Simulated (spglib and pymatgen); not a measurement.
Space group P2₁/c (No. 14); a = 9.263 Å, b = 7.694 Å, c = 8.024 Å, α = 90.00°, β = 102.50°, γ = 90.00°

| atom | site | symmetry | x | y | z |
|---|---|---|---|---|---|
| Zn | 4e | 1 | 0.0818 | 0.7495 | 0.3948 |
| Zn | 4e | 1 | 0.3891 | 0.1012 | 0.2224 |
| As | 4e | 1 | 0.3852 | 0.4245 | 0.2192 |
| As | 4e | 1 | 0.2380 | 0.0126 | 0.4325 |
| As | 4e | 1 | 0.2434 | 0.4914 | 0.4361 |
| As | 4e | 1 | 0.0667 | 0.2554 | 0.3921 |

Question: List all atoms of the conventional cell.

Answer: 24 atoms, in fractional coordinates:

```
atom       x       y       z
----  ------  ------  ------
Zn    0.0818  0.7495  0.3948
Zn    0.0818  0.7505  0.8948
Zn    0.9182  0.2495  0.1052
Zn    0.9182  0.2505  0.6052
Zn    0.3891  0.1012  0.2224
Zn    0.3891  0.3988  0.7224
Zn    0.6109  0.6012  0.2776
Zn    0.6109  0.8988  0.7776
As    0.3852  0.0755  0.7192
As    0.3852  0.4245  0.2192
As    0.6148  0.5755  0.7808
As    0.6148  0.9245  0.2808
As    0.2380  0.0126  0.4325
As    0.2380  0.4874  0.9325
As    0.7620  0.5126  0.0675
As    0.7620  0.9874  0.5675
As    0.2434  0.0086  0.9361
As    0.2434  0.4914  0.4361
As    0.7566  0.5086  0.5639
As    0.7566  0.9914  0.0639
As    0.0667  0.2446  0.8921
As    0.0667  0.2554  0.3921
As    0.9333  0.7446  0.6079
As    0.9333  0.7554  0.1079
```

Structure: Materials Project mp-7262, relaxed with DFT. By spglib and pymatgen, symprec 0.01 Å.
